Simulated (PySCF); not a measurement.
Gas-phase reaction: SiH2 + HF = SiHF + 2 H

Energies from PySCF, thermal terms from the rigid-rotor harmonic-oscillator model, ideal gas at 1 bar. † marks an energy on the PBE0/def2-TZVP geometry and frequencies; other levels use their own. MP2 and CCSD(T) freeze the core. 6-31G* has spherical d functions here. Open shells (unrestricted): H (multiplicity 2); the rest are closed-shell singlets. B3LYP is the form with VWN-RPA correlation. SiHF: computed as isolated molecules; such fragments, hydroxides, amides, oligomers or adducts are transient or little studied in the gas. MP2 isn't extrapolated to the basis-set limit; its ΔH°(298 K) is 248.6 kJ in def2-SVP and 259.7 kJ in def2-TZVPP. CCSD(T) isn't extrapolated to the basis-set limit; its ΔH°(298 K) is 277.6 kJ in def2-SVP and 287.2 kJ in def2-TZVPP. The harmonic model lacks anharmonicity and excited electronic states, which grow with temperature; levels with a mode under 35 cm⁻¹ are left out.

```csv
level,"ΔE electronic, kJ","ΔH°(298 K), kJ","ΔS°(298 K), J/K","ΔG°(2500 K), kJ"
B3LYP/def2-TZVP†,309,279,87,11
BLYP/def2-TZVP†,300,271,87,3
CCSD(T)/def2-SVP†,307,278,87,10
CCSD(T)/def2-TZVPP†,317,287,87,19
HF/6-31G*,194,163,87,-105
HF/def2-TZVP†,211,182,87,-86
MP2/def2-SVP†,278,249,87,-19
PBE/def2-SVP,281,253,87,-14
r2SCAN/def2-TZVP†,295,265,87,-2
ωB97M-V/def2-TZVP†,301,271,87,4
```
ΔH° is lowest at HF/6-31G* and highest at CCSD(T)/def2-TZVPP†. No reference value is set beside these.
